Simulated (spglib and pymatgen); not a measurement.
This cell was written in a non-standard basis with a shifted origin.

```
Mn(BMo)2
1.0
    5.64093     5.39348     2.64149
    0.94490    -5.66636    -3.29824
   -5.36074     0.41231    -2.24411
B Mn Mo
4 2 4
Direct
  0.42209   0.77869   0.68093
  0.19917   0.77869   0.23509
  0.69917   0.77869   0.45801
  0.92209   0.77869   0.45801
  0.31063   0.77869   0.95801
  0.81063   0.77869   0.95801
  0.13291   0.27869   0.60257
  0.48835   0.27869   0.31345
  0.63291   0.27869   0.95801
  0.98835   0.27869   0.95801
```

### Question
Reduce this cell to its standard setting and name the space group.

### Answer
Tetragonal, point group 4/mmm, Pearson symbol tP10; the primitive cell holds 10 atoms. Sites, in one of the equivalent choices of origin:

Space group P4/mbm (No. 127); a = 5.826 Å, b = 5.826 Å, c = 3.152 Å, α = 90.00°, β = 90.00°, γ = 90.00°

```json
[
 {"atom": "Mn", "site": "2a", "symmetry": "4/m..", "x": "0.0000", "y": "0.0000", "z": "0.0000"},
 {"atom": "B", "site": "4g", "symmetry": "m.2m", "x": "0.3885", "y": "0.1115", "z": "0.0000"},
 {"atom": "Mo", "site": "4h", "symmetry": "m.2m", "x": "0.1777", "y": "0.3223", "z": "0.5000"}
]
```

Coordinates from mp-1092278 of the Materials Project (computed, not measured). (spglib and pymatgen; tolerance 0.01 Å.)
